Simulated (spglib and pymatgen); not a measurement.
**CsPbCl$_{3}$ in R32**

```cif
data_Cl9Cs3Pb3
_chemical_formula_sum 'Cs3 Pb3 Cl9'
_space_group_name_H-M_alt 'R32 :H'
_space_group_IT_number 155
_space_group_name_Hall 'R 3 2"'
_cell_length_a 8.00631
_cell_length_b 8.00631
_cell_length_c 9.88667
_cell_angle_alpha 90.000
_cell_angle_beta 90.000
_cell_angle_gamma 120.000
loop_
_atom_site_label
_atom_site_type_symbol
_atom_site_symmetry_multiplicity
_atom_site_Wyckoff_symbol
_atom_site_fract_x
_atom_site_fract_y
_atom_site_fract_z
_atom_site_occupancy
Cs1 Cs 3 b 0.00000 0.00000 0.50000 1
Pb1 Pb 3 a 0.00000 0.00000 0.00000 1
Cl1 Cl 9 e 0.48140 0.48140 0.50000 1
```

**Question.** Do the factor-group analysis of the Γ-point phonons.

**Answer.** Point group 32, 5 atoms in the primitive cell, 15 modes. Γ = A1 + 4A2 + 5E. Acoustic: A2 + E. IR active: 3A2 + 4E. Raman active: A1 + 4E. Silent: none. (Labels as in phonopy's character tables, standard setting.)

Structure: Materials Project mp-675022, relaxed with DFT. (spglib and pymatgen; tolerance 0.01 Å.)
